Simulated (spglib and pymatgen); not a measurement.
The cell below is in an arbitrary setting: basis, origin, orientation and order of atoms are not standard.

```yaml
crystal:
  lattice:
    - [-2.14835, 3.72104, 0.00000]
    - [-2.14835, 1.24035, 7.01555]
    - [2.14835, 1.24035, 7.01555]
  atoms:
    - { symbol: Pb, position: [0.29952, 0.06927, 0.48514] }
    - { symbol: Pb, position: [0.79331, 0.08170, 0.99135] }
    - { symbol: S, position: [0.04642, 0.57548, 0.73825] }
    - { symbol: Se, position: [0.54642, 0.57548, 0.23825] }
```

Task: Reduce this cell to its standard setting and name the space group.

Result: Trigonal, point group -3m, Pearson symbol hR4; the primitive cell holds 4 atoms. Sites, in one of the equivalent choices of origin:

Space group R-3m, hexagonal axes (No. 166); a = 4.297 Å, b = 4.297 Å, c = 21.047 Å, α = 90.00°, β = 90.00°, γ = 120.00°

```tsv
atom	site	symmetry	x	y	z
Pb	6c	3m	0.0000	0.0000	0.2469
Se	3a	-3m	0.0000	0.0000	0.0000
S	3b	-3m	0.0000	0.0000	0.5000
```

The structure is the DFT-relaxed one (GGA, GGA+U or r2SCAN) of Materials Project entry mp-1219926. By spglib and pymatgen, symprec 0.01 Å.
